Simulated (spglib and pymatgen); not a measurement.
Space group Pnma (No. 62); a = 16.0410 Å, b = 4.1904 Å, c = 18.4721 Å, α = β = γ = 90.00°

```csv
atom,site,symmetry,x,y,z
Cs,4c,.m.,0.0073,0.2500,0.6236
Cs,4c,.m.,0.4628,0.2500,0.3832
Mn,4c,.m.,0.2083,0.2500,0.3544
Bi,4c,.m.,0.2519,0.2500,0.0165
Bi,4c,.m.,0.2086,0.7500,0.1978
S,4c,.m.,0.1086,0.2500,0.2564
S,4c,.m.,0.1360,0.7500,0.0612
S,4c,.m.,0.2124,0.2500,0.8438
S,4c,.m.,0.3172,0.2500,0.1486
S,4c,.m.,0.1414,0.2500,0.4707
```

Question: How many optical modes are there at Γ, of which symmetry, and which show in IR and Raman spectra?

Answer: Point group mmm, 40 atoms in the primitive cell, 120 modes. Γ = 20Ag + 10B1g + 20B2g + 10B3g + 10Au + 20B1u + 10B2u + 20B3u. Acoustic: B1u + B2u + B3u. IR active: 19B1u + 9B2u + 19B3u. Raman active: 20Ag + 10B1g + 20B2g + 10B3g. Silent: 10Au. (Labels as in phonopy's character tables, standard setting.)

Question: Which tensor components does the point group allow?

Answer: 
```
Property                                                                                Value
------------------------  -------------------------------------------------------------------
Point group                                                                               mmm
Centre of inversion                                                                       yes
Chiral (Sohncke) group                                                                     no
Spontaneous polarisation                                                            forbidden
Dielectric tensor                                       3 independent; non-zero ε11, ε22, ε33
Piezoelectric tensor                                                                 all zero
Elastic tensor            9 independent; non-zero C11, C12, C13, C22, C23, C33, C44, C55, C66
```

(Cartesian frame: a along x, b in the xy plane; Voigt indices.)

Structure: Materials Project mp-556529, relaxed with DFT. By spglib and pymatgen, symprec 0.01 Å.
